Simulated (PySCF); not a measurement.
AlF (SMILES [F][Al]), singlet, geometry from GFN2-xTB (such geometries of metal compounds can be far from the true shape); PySCF with MP2/6-311G**.

PySCF was given this input:
```python
from pyscf import gto, scf, mp

mol = gto.M(
    atom='''
Al   -0.000000   -0.000000   -0.676595
F     0.000000    0.000000    0.977304
''',
    basis='6-311g**',
    charge=0,
    spin=0,
    verbose=4,
)

mf = scf.RHF(mol)
mf.kernel()

pt = mp.MP2(mf)
pt.kernel()
print('E(MP2) = %.10f' % pt.e_tot)
```

It wrote (shortened):

```
PySCF version 2.14.0

[INPUT] verbose = 4
[INPUT] num. atoms = 2
[INPUT] num. electrons = 22
[INPUT] charge = 0
[INPUT] spin (= nelec alpha-beta = 2S) = 0
[INPUT] symmetry False subgroup None
[INPUT] Mole.unit = angstrom
[INPUT] Symbol           X                Y                Z      unit          X                Y                Z       unit  Magmom
[INPUT]  1 Al     0.000000000000   0.000000000000  -0.676595000000 AA    0.000000000000   0.000000000000  -1.278579247250 Bohr   0.0
[INPUT]  2 F      0.000000000000   0.000000000000   0.977304000000 AA    0.000000000000   0.000000000000   1.846836900442 Bohr   0.0

nuclear repulsion = 37.4350148815859
number of shells = 20
number of NR pGTOs = 76
number of NR cGTOs = 44
basis = 6-311g**
ecp = {}

******** <class 'pyscf.scf.hf.RHF'> ********
method = RHF
initial guess = minao
damping factor = 0
level_shift factor = 0
DIIS = <class 'pyscf.scf.diis.CDIIS'>
diis_start_cycle = 1
diis_space = 8
diis_damp = 0
SCF conv_tol = 1e-09
SCF conv_tol_grad = None
SCF max_cycles = 50
direct_scf = True
direct_scf_tol = 1e-13
Set gradient conv threshold to 3.16228e-05
Initial guess from minao.
init E= -341.23357471519
  HOMO = -0.285961790391831  LUMO = 0.0181469399284284  gap/eV = 8.27522
cycle= 1 E= -341.388631447836  delta_E= -0.155  |g|= 0.543  |ddm|= 0.935
  HOMO = -0.338912663715689  LUMO = 0.0355131269683887  gap/eV = 10.18864
cycle= 2 E= -341.425525272702  delta_E= -0.0369  |g|= 0.416  |ddm|= 0.532
  HOMO = -0.340697620084129  LUMO = 0.0372208935113524  gap/eV = 10.28369
cycle= 3 E= -341.448893564764  delta_E= -0.0234  |g|= 0.0246  |ddm|= 0.172
  HOMO = -0.336820954907793  LUMO = 0.0393738386978946  gap/eV = 10.23678
cycle= 4 E= -341.449321031019  delta_E= -0.000427  |g|= 0.00666  |ddm|= 0.059
  HOMO = -0.336471183401457  LUMO = 0.0391365142469557  gap/eV = 10.22081
cycle= 5 E= -341.449347686842  delta_E= -2.67e-05  |g|= 0.0016  |ddm|= 0.0149
  HOMO = -0.336452537267384  LUMO = 0.0390573853118707  gap/eV = 10.21815
cycle= 6 E= -341.449348938879  delta_E= -1.25e-06  |g|= 0.000428  |ddm|= 0.00246
  HOMO = -0.336455797274802  LUMO = 0.0390372006166934  gap/eV = 10.21768
cycle= 7 E= -341.449349064529  delta_E= -1.26e-07  |g|= 0.000101  |ddm|= 0.000753
  HOMO = -0.336444140051917  LUMO = 0.0390382144175338  gap/eV = 10.21740
cycle= 8 E= -341.449349070539  delta_E= -6.01e-09  |g|= 1.58e-05  |ddm|= 0.000175
  HOMO = -0.336442709953729  LUMO = 0.0390391025211566  gap/eV = 10.21738
cycle= 9 E= -341.449349070675  delta_E= -1.36e-10  |g|= 2.11e-06  |ddm|= 3.68e-05
  HOMO = -0.336443017816535  LUMO = 0.0390389305149228  gap/eV = 10.21738
Extra cycle  E= -341.449349070677  delta_E= -2.22e-12  |g|= 7.27e-07  |ddm|= 4.24e-06
converged SCF energy = -341.449349070677

******** <class 'pyscf.mp.mp2.RMP2'> ********
nocc = 11, nmo = 44
E(RMP2) = -341.846990950904  E_corr = -0.397641880226772
E(SCS-RMP2) = -341.839682398008  E_corr = -0.39033332733078
E_corr(same-spin) = -0.100196456470785
E_corr(oppo-spin) = -0.297445423755987
E(MP2) = -341.8469909509
```
